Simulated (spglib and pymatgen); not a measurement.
Space group Ama2 (No. 40); a = 7.430 Å, b = 18.375 Å, c = 5.546 Å, α = 90.00°, β = 90.00°, γ = 90.00°

| atom | site | symmetry | x | y | z |
|---|---|---|---|---|---|
| K | 4b | m.. | 0.2500 | 0.3176 | 0.2458 |
| Nb | 4b | m.. | 0.2500 | 0.1130 | 0.5000 |
| Cu | 4a | ..2 | 0.0000 | 0.0000 | 0.4789 |
| Cu | 4b | m.. | 0.2500 | 0.1087 | 0.9999 |
| S | 4b | m.. | 0.2500 | 0.0081 | 0.7371 |
| S | 4b | m.. | 0.2500 | 0.2120 | 0.7530 |
| S | 8c | 1 | 0.5024 | 0.1074 | 0.2541 |

Q: Decompose the zone-centre vibrations into irreducible representations and say which are IR or Raman active.

A: Point group mm2, 16 atoms in the primitive cell, 48 modes. Γ = 14A1 + 9A2 + 10B1 + 15B2. Acoustic: A1 + B1 + B2. IR active: 13A1 + 9B1 + 14B2. Raman active: 13A1 + 9A2 + 9B1 + 14B2. Silent: none. (Labels as in phonopy's character tables, standard setting.)

Q: State what symmetry allows for the dielectric, piezoelectric and elastic tensors.

A: 
| Quantity | Result |
|---|---|
| Point group | mm2 |
| Centre of inversion | no |
| Chiral (Sohncke) group | no |
| Spontaneous polarisation | allowed, components z |
| Dielectric tensor | 3 independent; non-zero ε11, ε22, ε33 |
| Piezoelectric tensor | 5 independent; non-zero d15, d24, d31, d32, d33 |
| Elastic tensor | 9 independent; non-zero C11, C12, C13, C22, C23, C33, C44, C55, C66 |

(Cartesian frame: a along x, b in the xy plane; Voigt indices.)

The structure is the DFT-relaxed one (GGA, GGA+U or r2SCAN) of Materials Project entry mp-1106233. By spglib and pymatgen, symprec 0.01 Å.
